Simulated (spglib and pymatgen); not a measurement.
## CaSeO$_{3}$ structure problem

```cif
data_Ca4O12Se4
_chemical_formula_sum 'Ca4 Se4 O12'
_space_group_name_H-M_alt 'P21/c'
_space_group_IT_number 14
_space_group_name_Hall '-P 2ybc'
_cell_length_a 6.39345
_cell_length_b 6.80623
_cell_length_c 8.18132
_cell_angle_alpha 90.000
_cell_angle_beta 127.025
_cell_angle_gamma 90.000
loop_
_space_group_symop_operation_xyz
  'x, y, z'
  '-x, -y, -z'
  '-x, y+1/2, -z+1/2'
  'x, -y+1/2, z+1/2'
loop_
_atom_site_label
_atom_site_type_symbol
_atom_site_symmetry_multiplicity
_atom_site_Wyckoff_symbol
_atom_site_fract_x
_atom_site_fract_y
_atom_site_fract_z
_atom_site_occupancy
Ca1 Ca 4 e 0.15069 0.37168 0.37599 1
Se1 Se 4 e 0.35528 0.66274 0.09619 1
O1 O 4 e 0.60223 0.08269 0.18814 1
O2 O 4 e 0.91536 0.18625 0.02019 1
O3 O 4 e 0.21169 0.02783 0.42905 1
```

List the strongest reflections for Ag Kα radiation (λ = 0.560885 Å).

Simulated powder pattern, Ag Kα, λ = 0.560885 Å (kinematic, ideal powder, no thermal factors, no anomalous dispersion; the 30 strongest lines at most, above 1 %, up to 2θ = 30°):

```tsv
2θ (°)	I/Imax (%)	hkl
6.82	6.6	(011)
7.88	30	(110)+(-1 0 2)
9.18	21	(-1 1 2)
9.85	11	(002)
10.32	74	(-2 0 2)
10.66	7.1	(021)
10.77	100	(-1 2 1)
10.93	63	(012)
11.13	37	(111)
11.44	11	(-2 1 1)
12.31	7.2	(-1 2 2)
13.48	40	(210)
16.48	30	(-2 1 4)
17.13	13	(-3 1 1)
17.44	38	(131)
18.19	21	(-3 2 3)
18.69	22	(-1 3 3)
18.97	7.3	(040)+(300)
19.67	6.5	(-1 4 1)
19.78	6.8	(004)
20.22	7.5	(202)
20.72	11	(-4 0 4)+(-3 1 5)
21.45	12	(-4 1 2)
21.54	9.6	(123)
21.80	15	(-3 3 1)
23.56	11	(-1 2 5)
24.31	6.8	(321)
24.59	7.8	(-3 4 3)
24.75	8.1	(-3 3 5)
25.79	6.7	(052)+(-5 1 4)
```

Structure: Materials Project mp-557997, relaxed with DFT. Worked out with spglib and pymatgen to 0.01 Å.
